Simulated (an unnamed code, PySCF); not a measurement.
Reaction (SMILES): CC(C)(C)[SiH3] + 3 C (CH4) -> 3 CC (C2H6) + C[SiH3] [methylsilane]
Structures are relaxed separately at B3LYP-D3(BJ)/def2-TZVP in the unnamed code. Frequencies are from the unnamed code or PySCF.

Property: bond separation energy (0 K, with B3LYP-D3(BJ) harmonic zero-point energies), in kcal/mol. Cores are frozen in the correlated levels unless marked. No spin-orbit coupling. Non-relativistic. CBS marks a two-point X^-3 extrapolation of the correlation energy; Hartree-Fock from the larger set. The bracket is a focal-point correction in the basis named.

```json
[
 {"level": "r2SCAN-D3(BJ)/def2-TZVPD", "program": "unnamed code + dftd3", "bond separation energy (kcal/mol)": "6.6"},
 {"level": "PBE0-D4/def2-TZVP", "program": "unnamed code + dftd4", "bond separation energy (kcal/mol)": "?"},
 {"level": "r2SCANh-D4/def2-TZVPD", "program": "unnamed code + dftd4", "bond separation energy (kcal/mol)": "6.2"},
 {"level": "B2GP-PLYP-D3(BJ)/def2-TZVPD", "program": "unnamed code + dftd3", "bond separation energy (kcal/mol)": "7.1"},
 {"level": "RI-MP2/CBS(cc-pV(T+d)Z,cc-pV(Q+d)Z)+[CCSD(T)-MP2]/cc-pV(T+d)Z", "program": "unnamed code", "bond separation energy (kcal/mol)": "7.1"}
]
```

### Question
Fill in the missing entries.

### Answer

- PBE0-D4/def2-TZVP, bond separation energy (kcal/mol): 5.6
